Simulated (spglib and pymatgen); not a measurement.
Space group Fd-3m, origin choice 1 (No. 227); a = b = c = 8.4545 Å, α = β = γ = 90.00°

| atom | site | symmetry | x | y | z |
|---|---|---|---|---|---|
| Er | 8a | -43m | 0.0000 | 0.0000 | 0.0000 |
| Mg | 16d | .-3m | 0.6250 | 0.6250 | 0.6250 |

### Question
Decompose the zone-centre vibrations into irreducible representations and say which are IR or Raman active.

### Answer
Point group m-3m, 6 atoms in the primitive cell, 18 modes. Γ = T2g + A2u + Eu + 3T1u + T2u. Acoustic: T1u. IR active: 2T1u. Raman active: T2g. Silent: A2u + Eu + T2u. (Labels as in phonopy's character tables, standard setting.)

Structure: Materials Project mp-1184269, relaxed with DFT. (spglib and pymatgen; tolerance 0.01 Å.)
